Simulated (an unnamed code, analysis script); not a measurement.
**Fixed-spin-moment curve of Fe2B**

Wanted: E(M), the field that holds each moment, and the spin susceptibility of Fe2B.

Method: PBE, PAW set soft_2, in the unnamed code.

Report form: the programs' logs are mostly left out.

The database entry behind the starting cell differs from later determinations by our own check (0.1 to 0.3 % short, probably kX units), so it need not match the best structure at ambient conditions.

## Step 1: The starting structure

Symmetry: I4/mcm, No. 140, tetragonal system. The conventional cell has a = 5.099 Å, b = 5.099 Å, c = 4.240 Å, α = 90.00°, β = 90.00°, γ = 90.00°. Fe has 4 B at 2.18 Å and 3 Fe at 2.41 to 2.43 Å nearest. Nearest to B lie 2 B at 2.12 Å and 8 Fe at 2.18 Å. Farther neighbours are not listed.

The cell of this run holds 6 atoms, 4 of them with a starting moment; values «a cell» refer to the cell of the run in question.

## Step 2: Starting state

The work starts on two spin channels, which tell the size of the moments.

input.yaml reads:

```yaml
crystal:
  lattice:
    - [-2.5495, 2.5495, 2.12]
    - [2.5495, -2.5495, 2.12]
    - [2.5495, 2.5495, -2.12]
  atoms:
    - { symbol: Fe, position: [0.167, 0.667, 0.834], spin: 2.8 }
    - { symbol: Fe, position: [0.333, 0.167, 0.5], spin: 2.8 }
    - { symbol: Fe, position: [0.833, 0.333, 0.166], spin: 2.8 }
    - { symbol: Fe, position: [0.667, 0.833, 0.5], spin: 2.8 }
    - { symbol: B, position: [0.75, 0.75, 0.0] }
    - { symbol: B, position: [0.25, 0.25, 0.0] }
magnetization:
  spin_polarized: true
kpoints:
  mp_grid: { grid: [10, 10, 10] }
hamiltonian:
  xc: pbe
scf:
  occupations: { method: fermi_dirac, width: 0.05 }
  max_iter: 120
  convergence: { dr2_threshold: 1.0e-08 }
output:
  write_density: true
  write_potential: true
  elf: true
  volumetric_format: npy
```

Command:

```
dft run input.yaml --threads 1 --pin off --max-ram 2560MiB --backend cpu --events-out ev --progress --plain --runs-dir out
```

Elapsed: 1.7 min, on 1 thread of Arm Neoverse N1, shared host; peak memory 0.67 GiB.

Spin moment in the atom's sphere by atom:

| atom | spin moment in the atom's sphere (μB) |
| --- | --- |
| Fe1 | 1.94 |
| Fe2 | 1.94 |
| Fe3 | 1.94 |
| Fe4 | 1.94 |
| B5 | -0.12 |
| B6 | -0.12 |

Tables count atoms from 1; parts of the log count from 0.

The run ends ferromagnetic on the main sites, with smaller opposed moments on others, with a net moment of 7.57 μB a cell. Only this order was typed.

Spin density in the ab plane of the conventional cell at fractional z = 0.000, with atoms of Fe within 0.2 Å of it.

Ten even steps from '_' (0.0 e/Å³) to '@' (4.2 e/Å³), each cell a mean:
```
________....________________
______::##**..______________
______::##++..________....__
________....________..**++..
____________________::##**..
______________________....__
____________________________
__::==::____________________
__==@@++____________________
__..==::________..--::______
________________==@@++______
________________::++::______
____________________________
```
Columns run along a (5.1 Å), rows up along b (5.1 Å), edges of the conventional cell, whose origin can differ from the input's. Atoms in or near the plane, at fractional coordinates: Fe at (0.67, 0.17), Fe at (0.17, 0.33), Fe at (0.33, 0.83), Fe at (0.83, 0.67).

Valence density in the ab plane of the conventional cell at fractional z = 0.000, with atoms of Fe within 0.2 Å of it. It is the smooth field of the valence electrons, not physical close to the nuclei.

Ten steps, logarithmic in the rise over the least value, from '0' (0 e/Å³) to '9' (29 e/Å³), each cell a mean:
```
00146630000000
00269951000110
00269851003552
10035520026985
10001100026996
00000000014663
12331001000111
26873100000000
38984100232000
26863002676300
02320003898400
00000003787310
10001101343100
```
Columns run along a (5.1 Å), rows up along b (5.1 Å), edges of the conventional cell, whose origin can differ from the input's. Atoms in or near the plane, at fractional coordinates: Fe at (0.67, 0.17), Fe at (0.17, 0.33), Fe at (0.33, 0.83), Fe at (0.83, 0.67).

ELF in the ab plane of the conventional cell at fractional z = 0.000, with atoms of Fe within 0.2 Å of it. It is the smooth field of the valence electrons, not physical close to the nuclei.

Values, 13 rows by 14 columns, each cell a mean:
```
0.53 0.43 0.25 0.29 0.44 0.41 0.28 0.26 0.27 0.22 0.22 0.28 0.40 0.50
0.41 0.32 0.22 0.48 0.75 0.71 0.41 0.20 0.29 0.28 0.21 0.20 0.23 0.31
0.23 0.26 0.20 0.47 0.74 0.71 0.40 0.18 0.25 0.20 0.25 0.36 0.35 0.23
0.18 0.25 0.19 0.25 0.38 0.37 0.24 0.23 0.25 0.20 0.46 0.72 0.69 0.39
0.19 0.29 0.27 0.20 0.19 0.22 0.30 0.39 0.31 0.21 0.48 0.76 0.73 0.42
0.26 0.27 0.23 0.22 0.29 0.39 0.50 0.53 0.43 0.23 0.30 0.46 0.44 0.30
0.27 0.26 0.27 0.22 0.22 0.39 0.54 0.56 0.49 0.33 0.20 0.19 0.21 0.26
0.26 0.49 0.64 0.52 0.26 0.28 0.46 0.46 0.37 0.28 0.24 0.25 0.30 0.26
0.27 0.63 0.82 0.67 0.31 0.21 0.33 0.26 0.23 0.23 0.20 0.20 0.28 0.21
0.21 0.46 0.61 0.50 0.25 0.21 0.23 0.22 0.44 0.58 0.46 0.23 0.21 0.22
0.25 0.22 0.24 0.21 0.20 0.27 0.21 0.27 0.63 0.82 0.67 0.31 0.21 0.33
0.45 0.35 0.27 0.23 0.25 0.30 0.26 0.25 0.50 0.67 0.54 0.27 0.27 0.45
0.56 0.48 0.33 0.20 0.18 0.21 0.27 0.26 0.26 0.29 0.24 0.22 0.38 0.53
```
Columns run along a (5.1 Å), rows up along b (5.1 Å), edges of the conventional cell, whose origin can differ from the input's. Atoms in or near the plane, at fractional coordinates: Fe at (0.67, 0.17), Fe at (0.17, 0.33), Fe at (0.33, 0.83), Fe at (0.83, 0.67).

## Step 3: Mesh refined

Levels at the Fermi energy are partly filled, so moments and energy differences can hang on the k-mesh, and the state is solved again on a denser one.

input.yaml, the sections that differ from step 2:

```yaml
crystal:
  lattice:
    - [-2.5495, 2.5495, 2.12]
    - [2.5495, -2.5495, 2.12]
    - [2.5495, 2.5495, -2.12]
  atoms:
    - { symbol: Fe, position: [0.167, 0.667, 0.834], spin: 1.94 }
    - { symbol: Fe, position: [0.333, 0.167, 0.5], spin: 1.94 }
    - { symbol: Fe, position: [0.833, 0.333, 0.166], spin: 1.94 }
    - { symbol: Fe, position: [0.667, 0.833, 0.5], spin: 1.94 }
    - { symbol: B, position: [0.75, 0.75, 0.0] }
    - { symbol: B, position: [0.25, 0.25, 0.0] }
kpoints:
  mp_grid: { grid: [12, 12, 12] }
basis:
  ecutwfc: 420.0
checkpoint:
  read: start
  write: ck
  compress: false
  write_wavefunctions: false
  write_every: 100000
# magnetization, hamiltonian, scf: as in step 2
# output: removed
```

Command:

```
dft run input.yaml --threads 2 --pin off --max-ram 5120MiB --backend cpu --events-out ev --progress --plain --runs-dir out
```

Wall time 39 s (2 threads); peak memory 0.8 GiB; 75 s of CPU time.

Spin moment in the atom's sphere by atom:

| atom | spin moment in the atom's sphere (μB) |
| --- | --- |
| Fe1 | 1.94 |
| Fe2 | 1.94 |
| Fe3 | 1.94 |
| Fe4 | 1.94 |
| B5 | -0.12 |
| B6 | -0.12 |

The run ends ferromagnetic on the main sites, with smaller opposed moments on others, with a net moment of 7.57 μB a cell, against 7.57 μB on the first mesh.

## Step 4: Without spin

The state without spin is the zero of E(M).

input.yaml, the sections that differ from step 3:

```yaml
crystal:
  lattice:
    - [-2.5495, 2.5495, 2.12]
    - [2.5495, -2.5495, 2.12]
    - [2.5495, 2.5495, -2.12]
  atoms:
    - { symbol: Fe, position: [0.167, 0.667, 0.834] }
    - { symbol: Fe, position: [0.333, 0.167, 0.5] }
    - { symbol: Fe, position: [0.833, 0.333, 0.166] }
    - { symbol: Fe, position: [0.667, 0.833, 0.5] }
    - { symbol: B, position: [0.75, 0.75, 0.0] }
    - { symbol: B, position: [0.25, 0.25, 0.0] }
# kpoints, hamiltonian, scf, basis: as in step 3
# magnetization: removed
# checkpoint: removed
```

Command:

```
dft run input.yaml --threads 1 --pin off --max-ram 2560MiB --backend cpu --events-out ev --progress --plain --runs-dir out
```

Run time: 29 s. Hardware: 1 thread; peak memory 0.5 GiB.

The free collinear run lies 901 meV below it.

## Step 5: Total moment fixed at 1.093 μB

Two Fermi levels, one a spin, hold the total moment exactly, which reaches states that a free run would leave.

input.yaml, the sections that differ from step 4:

```yaml
crystal:
  lattice:
    - [-2.5495, 2.5495, 2.12]
    - [2.5495, -2.5495, 2.12]
    - [2.5495, 2.5495, -2.12]
  atoms:
    - { symbol: Fe, position: [0.167, 0.667, 0.834], spin: 0.2734 }
    - { symbol: Fe, position: [0.333, 0.167, 0.5], spin: 0.2732 }
    - { symbol: Fe, position: [0.833, 0.333, 0.166], spin: 0.2732 }
    - { symbol: Fe, position: [0.667, 0.833, 0.5], spin: 0.2732 }
    - { symbol: B, position: [0.75, 0.75, 0.0] }
    - { symbol: B, position: [0.25, 0.25, 0.0] }
magnetization:
  spin_polarized: true
  initial_magnetization: 1.093
  spin_locking: { lock_magnetization: hard }
# kpoints, hamiltonian, scf, basis: as in step 4
```

Run time: 19 min. Hardware: 1 thread; peak memory 1 GiB.

The run was cut off at the time left to it in the session, and no result is taken from it.

## Step 6: Total moment fixed at 2.187 μB

input.yaml, the sections that differ from step 5:

```yaml
crystal:
  lattice:
    - [-2.5495, 2.5495, 2.12]
    - [2.5495, -2.5495, 2.12]
    - [2.5495, 2.5495, -2.12]
  atoms:
    - { symbol: Fe, position: [0.167, 0.667, 0.834], spin: 0.5466 }
    - { symbol: Fe, position: [0.333, 0.167, 0.5], spin: 0.5468 }
    - { symbol: Fe, position: [0.833, 0.333, 0.166], spin: 0.5468 }
    - { symbol: Fe, position: [0.667, 0.833, 0.5], spin: 0.5468 }
    - { symbol: B, position: [0.75, 0.75, 0.0] }
    - { symbol: B, position: [0.25, 0.25, 0.0] }
magnetization:
  spin_polarized: true
  initial_magnetization: 2.187
  spin_locking: { lock_magnetization: hard }
# kpoints, hamiltonian, scf, basis: as in step 5
```

Wall time 19 min (1 thread); peak memory 1.1 GiB.

The run was cut off at the time left to it in the session, and no result is taken from it.

## Step 7: Total moment fixed at 3.28 μB

input.yaml, the sections that differ from step 6:

```yaml
crystal:
  lattice:
    - [-2.5495, 2.5495, 2.12]
    - [2.5495, -2.5495, 2.12]
    - [2.5495, 2.5495, -2.12]
  atoms:
    - { symbol: Fe, position: [0.167, 0.667, 0.834], spin: 0.82 }
    - { symbol: Fe, position: [0.333, 0.167, 0.5], spin: 0.82 }
    - { symbol: Fe, position: [0.833, 0.333, 0.166], spin: 0.82 }
    - { symbol: Fe, position: [0.667, 0.833, 0.5], spin: 0.82 }
    - { symbol: B, position: [0.75, 0.75, 0.0] }
    - { symbol: B, position: [0.25, 0.25, 0.0] }
magnetization:
  spin_polarized: true
  initial_magnetization: 3.28
  spin_locking: { lock_magnetization: hard }
# kpoints, hamiltonian, scf, basis: as in step 6
```

The job ended after 2.2 min (1 thread; peak memory 0.79 GiB).

The energy is -330 meV from the state without spin, and the largest site carries 0.864 μB.

## Step 8: Side runs that gave no result

| changed | outcome |
| --- | --- |
| hamiltonian.hubbard | refused or stopped by the program |

[Logs and program files are shortened in this print: banners, set-up blocks, solver, clock and traceback lines can be left out without a mark of their own.]

[Logs are printed without paths, hosts, clocks, repeated set-up lines and the standing remarks that a program may print on its own settings, such as how far it seeks lower states.]

[Hosts, paths, dates, database ids (printed as entryN), source tags and the programs' standing remarks are cut or masked in the printed files.]
